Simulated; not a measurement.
A user runs the unnamed code on Al2CuTe4 (I-4, 7 atoms in the cell) and asks whether the run is sound. The aim is a self-consistent single point with DFT, PBE, plane waves, default PAW files.

Input:

Input for the unnamed code:
```yaml
crystal:
  lattice:
    - [-3.057878, 3.057878, 5.674979]
    - [3.057878, -3.057878, 5.674979]
    - [3.057878, 3.057878, -5.674979]
  atoms:
    - { symbol: Al, position: [0.500000, 0.500000, 0.000000] }
    - { symbol: Al, position: [0.250000, 0.750000, 0.500000] }
    - { symbol: Cu, position: [0.000000, 0.000000, 0.000000] }
    - { symbol: Te, position: [0.390000, 0.880000, 0.010000] }
    - { symbol: Te, position: [0.870000, 0.380000, 0.990000] }
    - { symbol: Te, position: [0.120000, 0.130000, 0.510000] }
    - { symbol: Te, position: [0.620000, 0.610000, 0.490000] }
basis:
  ecutwfc: 145.0
kpoints:
  mp_grid: { grid: [6, 6, 6] }
hamiltonian:
  xc: pbe
  pseudopotentials: { kind: paw }
scf:
  occupations: { method: cold, width: 0.05 }
output:
  forces: true
  eigenvalues: true
  stress: true
```

Output, abridged:

```
WARN basis.ecutwfc = 145 eV is below the records' recommended cutoff, and the density's cutoff is lower with it unless basis.ecutrho_ratio is high enough to …
WARN dft: RAYON_NUM_THREADS=1 ignored (pool sized by the plan → 1); use --threads N
Pseudopotentials: kind: paw
Pseudopotential: Al, paw, valence charge 3
Pseudopotential: Cu, paw, valence charge 19
Pseudopotential: Te, paw, valence charge 16
Crystal: 7 atoms, lattice volume = 212.258 Å³
Basis set: ecut = 145 eV, 799 PW (Γ), exchange–correlation on 60×60×60 points (8 copies of the dense FFT grid, shifted against one another)
Bands: 54, of which v1, the nominal top of the filled ones, is band 45 counted from 1 (44 counted from 0)
Symmetry: 4 space group operations
Space group: I-4 (ITA 82), of the structure as read, at distance tolerance 6.0e-5 Å
k-points: 36 of 216 (time reversal used)
Initial density: superposition of atomic densities (neutral atoms: chi_scale 0, normalization atom), corrected by the library's trained network
Initial wavefunctions: pseudopotential atomic-orbital guess
Eigensolver: davidson
Functional: x = pbe(κ = 0.804, μ = 0.2195149727645171), c = pbe(β = 0.06672455060314922)
SCF iter   1: F=—  HF=-35341.835302 eV  |F-HF|=—  |Δ(HF+E_count)|=         —  Δρ=3.45e-1  dr2=1.41e2  ethr=1.77e-3  ⟨swp⟩=6.9  Hψ=7421  notcnv=0  defer=4
all-band conjugate gradients solve this SCF's bands
preconditioner: auto → LDOS
SCF iter   2: F=—  HF=-35286.644204 eV  |F-HF|=—  |Δ(HF+E_count)|=    5.52e1  S|Δr|=    0.00e0  Δρ=1.77e-1  dr2=4.21e1  ethr=1.77e-3  ⟨swp⟩=4.4  Hψ=5357  notcnv=0  defer=86
   [... lines left out ...]
SCF iter   9: F=—  HF=-35265.956902 eV  |F-HF|=—  |Δ(HF+E_count)|=   3.47e-5  S|Δr|=    0.00e0  Δρ=5.14e-5  dr2=6.06e-6  ethr=1.35e-7  ⟨swp⟩=2.0  Hψ=3403  notcnv=0  defer=105
SCF iter  10: F=—  HF=-35265.957481 eV  |F-HF|=—  |Δ(HF+E_count)|=   5.79e-4  S|Δr|=    0.00e0  Δρ=1.25e-5  dr2=8.08e-7  ethr=6.80e-9  ⟨swp⟩=2.0  Hψ=3428  notcnv=0  defer=105
SCF iter  11: F=-35265.957481 eV  HF=-35265.957481 eV  |F-HF|=1.35e-8  |Δ(HF+E_count)|=   5.80e-8  S|Δr|=    0.00e0  Δρ=4.03e-6  dr2=4.77e-8  ethr=1.12e-10  ⟨swp⟩=9.0  Hψ=7624  notcnv=0
SCF 1 converged in 11 iterations: F = -35265.957481 eV  dr2 = 4.77e-8
Stability not checked (fill_not_monotonic)
Free energy (F): -35265.957481 eV
Internal energy: -35265.954649 eV  (E = F + TS)
E sigma→0 (E₀):  -35265.956537 eV
Entropy (-TS):   -0.002832 eV (-0.405 meV/atom)
Fermi energy:    5.660917 eV
--- Forces (eV/Å), atoms counted from 1 ---
  atom   1  Al    -0.00000000     0.00000000     0.00000000
  atom   2  Al     0.00000000     0.00000000     0.00000000
  atom   3  Cu     0.00000000     0.00000000     0.00000000
   [... lines left out ...]
  atom   7  Te     0.00433448     0.18295428    -0.48065650
--- Stress (GPa, compression-positive) ---
        6.469450      -0.000001      -0.000000
        0.000001       6.469450      -0.000000
       -0.000000      -0.000000      11.062545
  P = ⅓ Tr σ = 8.0005 GPa (80.005 kbar)
  The stress holds the Pulay correction. Without it, at fixed plane waves, as pw.x and ABINIT print it: P = -930.4666 GPa
```

### Question
Is this run sound? If not, what is wrong?

### Answer
The run is not sound. The fault is a basis or grid far too coarse for these potentials. Far below the cutoff that the potentials were made for, the basis cannot represent the orbitals near the nuclei, and energies, forces and above all the stress go wrong. To fix it, restore the cutoff that the potentials need and check convergence. The run converged in 11 iterations without an error; against the sound input the free energy goes up by 50.9 eV/atom, the pressure goes from 1.66 to 8.00 GPa and the largest force goes from 0.803 to 0.514 eV/Å. At a fixed set of plane waves, without the program's Pulay estimate, the pressure is -930.47 GPa against 1.63 GPa.

The sound input it was made from differs as follows (other fixes are possible):
```diff
-  ecutwfc: 145.0
+  ecutwfc: 420.0
```

With that input, the run converged in 10 iterations: free energy E − TS (on the zero of these files) -35621.9324 eV; Fermi level (on the code's own zero) 6.35 eV; pressure 1.66 GPa; largest force (vector length) 0.803 eV/Å (DFT, PBE, plane waves, default PAW files).

On the sound input: the starting cell was generated: these elements placed on a structure prototype, without a prior relaxation; it need not be a known phase or ordering of this composition. Its lattice was rescaled by a random factor within 2.5 % of one. Spin-orbit coupling is off. Spin polarisation is off; with an odd number of electrons in the cell that forces a metal, and a magnetic state may lie lower. The unnamed code's pressure includes its estimate of the finite-basis (Pulay) stress.
